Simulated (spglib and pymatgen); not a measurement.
TmAgSe2 in P2₁2₁2₁

Space group P2₁2₁2₁ (No. 19); a = 4.1735 Å, b = 6.8015 Å, c = 13.6128 Å, α = β = γ = 90.00°

| atom | site | symmetry | x | y | z |
|---|---|---|---|---|---|
| Tm | 4a | 1 | 0.2268 | 0.2916 | 0.1284 |
| Ag | 4a | 1 | 0.0055 | 0.7918 | 0.1245 |
| Se | 4a | 1 | 0.7268 | 0.0868 | 0.2261 |
| Se | 4a | 1 | 0.2301 | 0.0146 | 0.9729 |

### Question
How many optical modes are there at Γ, of which symmetry, and which show in IR and Raman spectra?

### Answer
Point group 222, 16 atoms in the primitive cell, 48 modes. Γ = 12A + 12B1 + 12B2 + 12B3. Acoustic: B1 + B2 + B3. IR active: 11B1 + 11B2 + 11B3. Raman active: 12A + 11B1 + 11B2 + 11B3. Silent: none. (Labels as in phonopy's character tables, standard setting.)

The structure is the DFT-relaxed one (GGA, GGA+U or r2SCAN) of Materials Project entry mp-1188652. (spglib and pymatgen; tolerance 0.01 Å.)
